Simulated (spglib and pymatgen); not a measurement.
Ho6ReO12: trigonal, a = 9.7107 Å, b = 9.7107 Å, c = 9.2370 Å, α = 90.00°, β = 90.00°, γ = 120.00°.

Give the spacings of the planes (213) and (2 1 -2) and the angle between them.

d(213) = 2.212 Å, d(2 1 -2) = 2.618 Å, angle between normals 80.4°; both lie in the zone [-1 2 0].

Compute d for (-1 3 2) and (1 1 -1) and their interplanar angle.

d(-1 3 2) = 2.618 Å, d(1 1 -1) = 4.298 Å, angle between normals 77.7°; both lie in the zone [-5 1 -4].

Give the spacings of the planes (2 -1 1) and (-1 1 2) and the angle between them.

d(2 -1 1) = 4.298 Å, d(-1 1 2) = 4.048 Å, angle between normals 87.8°; both lie in the zone [-3 -5 1].

The structure is the DFT-relaxed one (GGA, GGA+U or r2SCAN) of Materials Project entry mp-753766. (spglib and pymatgen; tolerance 0.01 Å.)
